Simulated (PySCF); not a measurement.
The same groups moved round the core (styrene silyl+vinyl). Gas-phase values, no solvent. One relaxed conformer stands for each flexible species; it need not be the lowest. Strings in code marks are SMILES.

Level of theory: B3LYP-D3(BJ)/def2-TZVP // B3LYP-D3(BJ)/def2-SVP run with PySCF. B3LYP has the VWN-RPA correlation part, as in Gaussian. Excitations are Tamm–Dancoff values on a coarser integration grid. The basis has no diffuse functions, so Rydberg states are missing or too high.

| species | HOMO (eV) | brightest of the four lowest singlets (TDA) (eV) |
|---|---|---|
| `C=CC(=C)c1ccccc1[SiH3]` (C–C–C–C torsion -176°, C–C–C–C torsion -110°) | -6.58 | – |
| `c1c(cccc1)/C(C=C)=C\[SiH3]` (C–C–C–C torsion -174°, C–C–C–C torsion -118°) | -6.53 | 4.71 |
| `C=C/C(=C\[SiH3])c1ccccc1` (C–C–C–C torsion -167°, C–C–C–C torsion -127°) | -6.48 | [?] |
| `C=C/C([SiH3])=C/c1ccccc1` (C–C–C–Si torsion -10°, C–C–C–C torsion -148°) | -6.17 | [?] |
| `[SiH3]/C(c1ccccc1)=C/C=C` (C–C–C–C torsion -180°, Si–C–C–C torsion -89°) | -6.63 | 5.27 |
| `C=C/C=C\c1cccc([SiH3])c1` (C–C–C–C torsion -175°, C–C–C–C torsion -146°) | -6.15 | 4.55 |

Problem. Fill in the missing entries.

Solution. 
- `C=C/C(=C\[SiH3])c1ccccc1` (C–C–C–C torsion -167°, C–C–C–C torsion -127°), brightest of the four lowest singlets (TDA) (eV): 4.57
- `C=C/C([SiH3])=C/c1ccccc1` (C–C–C–Si torsion -10°, C–C–C–C torsion -148°), brightest of the four lowest singlets (TDA) (eV): 4.48
